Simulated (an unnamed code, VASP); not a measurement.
# Cross-check of ZrAlGa (ZrAlGa in the AlB2 type) between VASP and the unnamed code, part 2 of 2

Wanted: the spread between two codes on one cell, functional and k mesh. The cell is generated by rule, not measured, and may not be a known phase. The cell is taken from a series of runs on this material, whose earlier steps may have relaxed, scaled, displaced or heated it; both programs get it as it stands.

VASP 6.6.1 and the unnamed code.

So far: Set-up; VASP: relaxation of cell and atoms, PBE.

The structure was built from a prototype and need not be the compound's stable phase.

**3. The unnamed code: relaxation of cell and atoms, PBE**

Level of this step: the unnamed code beside VASP: Kohn-Sham DFT, plane waves, PBE (unnamed code).

The unnamed code runs on its PAW soft_1 files.

The same cell, functional, mesh and smearing now go to the unnamed code, which takes its cutoff from its data sets.

File input.yaml:

```yaml
crystal:
  lattice:
    - [4.2116631922, 0.0, 0.0]
    - [-2.1058315961, 3.6474073166, 0.0]
    - [0.0, 0.0, 3.535863749]
  atoms:
    - { symbol: Zr, position: [0.0, 0.0, 0.0] }
    - { symbol: Al, position: [0.3333333333, 0.6666666667, 0.5] }
    - { symbol: Ga, position: [0.6666666667, 0.3333333333, 0.5] }
kpoints:
  mp_grid: { grid: [9, 9, 8] }
hamiltonian:
  xc: pbe
  pseudopotentials: { kind: paw, paw: { folder: soft_1 } }
scf:
  occupations: { method: gaussian, width: 0.1 }
output:
  forces: true
  stress: true
  eigenvalues: true
relax:
  adjacent_minimum: "off"
  f_tol: 0.005
  max_steps: 80
  cell: { stress_tol: 0.05 }
```

Run with:

```console
$ dft run input.yaml --threads 4 --pin off --max-ram 12288MiB --backend cpu --events-out ev --progress --plain --runs-dir out
```

Numbers of over 12 decimals in the logs are rounded to 6 here.

Log:

```text
Engine: dft, aarch64-unknown-linux-gnu
Pseudopotentials: kind: paw
Pseudopotential: Zr, paw, valence charge 12, recommended cutoff 420 eV (normal), soft_1/Zr.paw
Pseudopotential: Al, paw, valence charge 3, recommended cutoff 420 eV (normal), soft_1/Al.paw
Pseudopotential: Ga, paw, valence charge 13, recommended cutoff 420 eV (normal), soft_1/Ga.paw
Functional definition: PBE
  parameter kappa = 0.804
  parameter beta = 0.066725
  exchange = pbe_x(kappa = kappa, mu = beta*pi^2/3)
  correlation = pbe_c(beta = beta)
Crystal: 3 atoms, lattice volume = 54.317 Å³
Basis set: ecut = 420 eV, 1049 PW (Γ), exchange–correlation on 60×60×48 points (8 copies of the dense FFT grid, shifted against one another)
Bands: 18, of which v1, the nominal top of the filled ones, is band 14 counted from 1 (13 counted from 0)
Symmetry: 12 space group operations
Space group: P-6m2 (ITA 187), of the structure as read, at distance tolerance 3.8e-5 Å
k-points: 60 of 648 (time reversal used)
Non-local potential: Zr, projectors of the file, l = 0: 3, l = 1: 2, l = 2: 2, l = 3: 1
Non-local potential: Al, projectors of the file, l = 0: 2, l = 1: 2, l = 2: 1
Non-local potential: Ga, projectors of the file, l = 0: 2, l = 1: 2, l = 2: 3, l = 3: 1
PAW form: soft (Blöchl's): semilocal exchange-correlation on the pseudo side does not see the compensation charge
PAW one-centre angular grid: Zr, 590 points (default); XC on 64 Gauss nodes
PAW one-centre angular grid: Al, 110 points (default); XC on 64 Gauss nodes
PAW one-centre angular grid: Ga, 590 points (default); XC on 64 Gauss nodes
Initial density: superposition of atomic densities (chi_scale 0.1, normalization cell, long waves kept (reshape's long-wave potential 0.00 eV rms))
Initial wavefunctions: pseudopotential atomic-orbital guess
Functional: x = pbe(κ = 0.804, μ = 0.219515), c = pbe(β = 0.066725)
SCF iter   1: F=—  HF=-8506.153068 eV  |F-HF|=—  |Δ(HF+E_count)|=         —  Δρ=4.02e-2  dr2=1.09e0  ethr=3.10e-3  ⟨swp⟩=5.3  Hψ=5115  notcnv=0
preconditioner: auto → none  [metal: Δε(μ)=0.084 eV  Ē_g=10.053 eV  σ=0.100 eV  W_gap=0.45  n_scr=8 (ndim 8)  ℏωp=22.5 eV  f_vac=0.000  D(μ)=0.74/eV (n_scr^D=0)  sad-step TF]
SCF iter   2: F=—  HF=-8505.846253 eV  |F-HF|=—  |Δ(HF+E_count)|=   3.07e-1  Δρ=2.20e-2  dr2=2.11e-1  ethr=3.10e-3  ⟨swp⟩=2.0  Hψ=2394  notcnv=0  defer=3
SCF iter   3: F=—  HF=-8505.777204 eV  |F-HF|=—  |Δ(HF+E_count)|=   6.90e-2  Δρ=9.09e-3  dr2=3.05e-2  ethr=7.53e-4  ⟨swp⟩=2.0  Hψ=1921  notcnv=0  defer=3
SCF iter   4: F=—  HF=-8505.787198 eV  |F-HF|=—  |Δ(HF+E_count)|=   9.99e-3  Δρ=4.16e-3  dr2=1.28e-2  ethr=1.09e-4  ⟨swp⟩=2.0  Hψ=2052  notcnv=0  defer=3
SCF iter   5: F=—  HF=-8505.786660 eV  |F-HF|=—  |Δ(HF+E_count)|=   5.38e-4  Δρ=1.85e-3  dr2=2.62e-3  ethr=4.55e-5  ⟨swp⟩=2.1  Hψ=1960  notcnv=0  defer=3
SCF iter   6: F=—  HF=-8505.786515 eV  |F-HF|=—  |Δ(HF+E_count)|=   1.45e-4  Δρ=4.83e-4  dr2=1.02e-4  ethr=9.36e-6  ⟨swp⟩=1.9  Hψ=1405  notcnv=0  defer=3
SCF iter   7: F=—  HF=-8505.786520 eV  |F-HF|=—  |Δ(HF+E_count)|=   5.41e-6  Δρ=1.03e-4  dr2=2.84e-6  ethr=3.64e-7  ⟨swp⟩=2.0  Hψ=1458  notcnv=0  defer=3
SCF iter   8: F=—  HF=-8505.786535 eV  |F-HF|=—  |Δ(HF+E_count)|=   1.45e-5  Δρ=1.39e-5  dr2=5.34e-8  ethr=3.57e-10  ⟨swp⟩=3.8  Hψ=4675  notcnv=0
SCF iter   9: F=-8505.786535 eV  HF=-8505.786535 eV  |F-HF|=3.77e-10  |Δ(HF+E_count)|=   1.66e-8  Δρ=1.83e-6  dr2=8.10e-10  ethr=1.91e-10  ⟨swp⟩=2.4  Hψ=3747  notcnv=0
SCF 1 converged in 9 iterations: F = -8505.786535 eV  dr2 = 8.10e-10
  greatest PAW one-centre occupation: 0.996 electrons in one spin orbital (limit 2), on the Zr atom at site 0 (counted from 0), in its partial waves of l = 0
relax step   1: F+E_penalty+E_count = -8505.78653459 eV  Δ(F+E_penalty+E_count) = +0.000e0 eV  max|allowed force component| = 7.093e-17 eV/Å  Δτ_max = 0.0000 Å  P = -0.022 GPa  Ω = 54.317 Å³  (9 SCF iters, dr2 threshold 1.00e-7 eV, accepted)
Initial density: handed on by an earlier stage of this run
Initial wavefunctions: pseudopotential atomic-orbital guess (no wavefunctions were taken with the density)
iter 1 solved again at ethr=1.35e-7 eV; its pass at ethr=3.10e-3 eV (dr2=3.78e-5 eV) is discarded
SCF iter   1: F=—  HF=-8505.786518 eV  |F-HF|=—  |Δ(HF+E_count)|=         —  Δρ=2.34e-6  dr2=1.65e-9  ethr=1.35e-7  ⟨swp⟩=2.7  Hψ=7907  notcnv=0
eigensolver tolerance schedule: the retry pair's looser diagonalisation over-reported the residual by 22936.37 of it (diagonalisation noise at 817.02 of the residual, at the tolerance the schedule requests for it); recorded, not acted on — ethr = c·dr2/N_el stays at c = 1.0e-1
preconditioner: auto → none  [metal: Δε(μ)=0.025 eV  Ē_g=11.467 eV  σ=0.100 eV  W_gap=0.14  n_scr=8 (ndim 8)  ℏωp=22.5 eV  f_vac=0.000  D(μ)=0.76/eV (n_scr^D=0)]
SCF iter   2: F=—  HF=-8505.786535 eV  |F-HF|=—  |Δ(HF+E_count)|=   1.64e-5  Δρ=1.21e-6  dr2=8.50e-10  ethr=5.88e-12  ⟨swp⟩=2.9  Hψ=2592  notcnv=0
SCF iter   3: F=—  HF=-8505.786535 eV  |F-HF|=—  |Δ(HF+E_count)|=  4.37e-11  Δρ=6.73e-7  dr2=2.06e-10  ethr=3.03e-12  ⟨swp⟩=2.0  Hψ=1843  notcnv=0
SCF iter   4: F=-8505.786535 eV  HF=-8505.786535 eV  |F-HF|=1.46e-11  |Δ(HF+E_count)|=  7.64e-11  Δρ=2.56e-7  dr2=1.57e-11  ethr=1.00e-12  ⟨swp⟩=4.0  Hψ=4832  notcnv=0
SCF 2 converged in 4 iterations: F = -8505.786535 eV  dr2 = 1.57e-11
relax step   2: F+E_penalty+E_count = -8505.78653459 eV  Δ(F+E_penalty+E_count) = -2.165e-10 eV  max|allowed force component| = 5.975e-17 eV/Å  Δτ_max = 0.0000 Å  P = -0.022 GPa  Ω = 54.317 Å³  stress off target by 3.67e-2 GPa  SCF on the basis re-selected at this cell (its energy is not comparable with the rows above)  (4 SCF iters)
basis re-selected at this cell: Δ(F+E_penalty+E_count) = -2.165e-10 eV, ΔP = -0.000 GPa vs the last step (what re-selecting the basis moved, of the pressure what is left beyond the Pulay correction that the steps carried, after the strain that the cell walked since its last selection, with what the two solves' SCF thresholds leave and, on support functions, any second-order correction that the steps lacked; it is no  [...]
SCF converged after 4 iterations
Free energy (F): -8505.786535 eV
Harris-Foulkes:  -8505.786535 eV  (|F-HF|=1.46e-11)
Internal energy: -8505.782744 eV  (E = F + TS)
E sigma→0 (E₀):  -8505.784639 eV
Entropy (-TS):   -0.003791 eV (-1.264 meV/atom)
Fermi energy:    11.977984 eV
--- Per-component energies (eV) ---
  E_band       = -113.571684
  E_kinetic    = 452.137435
  E_local      = -2112.101834  (includes V_loc(G=0)·N_el)
  E_nonlocal   = -8.412417
  E_hartree    = 1164.240555
  E_xc         = -257.289040
  E_vxc        = -270.102323  (∫ρ·V_xc dr)
  E_paw        = -5424.065481  (= ΣΔE_a)
  E_vpaw       = -503.573420  (= ΣTr[D̂ρ^β])
  E_aug_tail   = -0.000236  (compensation charges beyond the density's cutoff)
  E_ewald      = -2320.291727
  E_smearing   = -0.003791  (= −TS)
  E_closure    = -0.000000  (closes the sum)
  Σ components = -8505.786535   (vs F -8505.786535, Δ=0.00e0)
--- Forces (eV/Å), atoms counted from 1 ---
  atom   1  Zr    -0.00000000     0.00000000     0.00000000
  atom   2  Al     0.00000000     0.00000000    -0.00000000
  atom   3  Ga     0.00000000    -0.00000000     0.00000000
  max |Σ_I F_I| component: 7.05e-17 eV/Å
--- Stress (GPa, compression-positive) ---
       -0.014804      -0.000000      -0.000000
        0.000000      -0.014804       0.000000
       -0.000000       0.000000      -0.036668
  P = ⅓ Tr σ = -0.0221 GPa (-0.221 kbar)
--- Band table (eV; the first three rows and the last of 60) ---
  k-point 0: bands = [... 10 lower, 9.5673, 9.5673, 10.5587, 12.7619, 13.4010, 13.7681, 13.7681, 14.4284]
  k-point 1: bands = [... 10 lower, 9.7338, 9.7338, 10.2046, 12.7023, 12.7023, 12.8105, 13.2325, 15.6273]
  k-point 2: bands = [... 10 lower, 8.9128, 10.2197, 10.2197, 11.6996, 11.6996, 13.3612, 13.6872, 14.9755]
  k-point 59: bands = [... 10 lower, 6.1337, 9.1811, 9.5135, 9.6551, 13.1221, 14.2986, 14.8446, 15.2180]
--- Relaxed structure (1 steps of the walk, 1 accepted, 1 SCFs on fresh bases) ---
  F+E_penalty+E_count = -8505.78653459 eV   max|allowed force component| = 5.975e-17 eV/Å   (the final SCF, on the basis selected at the relaxed cell)
  cell:  # Å, volume = 54.3167 Å³
    - [4.211663, 0.0, 0.0]
    - [-2.105832, 3.647407, 0.0]
    - [0.0, 0.0, 3.535863749]
  atoms:
    - { symbol: Zr, position: [0.0, 0.0, 0.0] }
    - { symbol: Al, position: [0.333333, 0.666667, 0.500000] }
    - { symbol: Ga, position: [0.666667, 0.333333, 0.500000] }
```

Run time: 4.8 s. Hardware: 4 threads of Arm Neoverse V1, shared host; peak memory 0.42 GiB.

In the SCF lines HF is the Harris–Foulkes energy and dr2 the Hartree energy of the density residual, in eV; the loop may stop once dr2 is under the threshold and the program's other checks hold. Hψ counts applications of the Hamiltonian.

**4. Differences**

Known differences besides the potentials themselves: the cutoff is 420 eV in the unnamed code and 500 eV in VASP; the unnamed code adds a Pulay correction to the stress that steers its cell, VASP none. Total energies have different zeros and are not compared.

Compared:

```csv
quantity,unnamed code,VASP,difference
volume (Å³),54.32,54.34,-0.05 %
"edge a after relaxation, in the typed setting (Å)",4.212,4.212,-0.02 %
"edge c after relaxation, in the typed setting (Å)",3.536,3.536,-0.01 %
```

**5. Results**

```json
{"difference in volume (relaxation of cell and atoms, PBE)": "-0.045 %"}
```

What this shows: The difference in volume is -0.045 % (relaxation of cell and atoms, PBE), within the 1.2 % picked in this series as the mark of a large difference, as far as the stopping tolerances let one tell. 1 further pair of this series is not shown here. How closely two codes agree says nothing of how well the functional describes the real material.

[Lines on the potential files, build, host, timing and source positions are cut from VASP's logs without a mark.]

[Logs are printed without paths, hosts, clocks, repeated set-up lines and the standing remarks that a program may print on its own settings, such as how far it seeks lower states.]

[Hosts, paths, dates, database ids (printed as entryN), source tags and the programs' standing remarks are cut or masked in the printed files.]

[VASP runs that did not converge can be left out without a line of their own.]
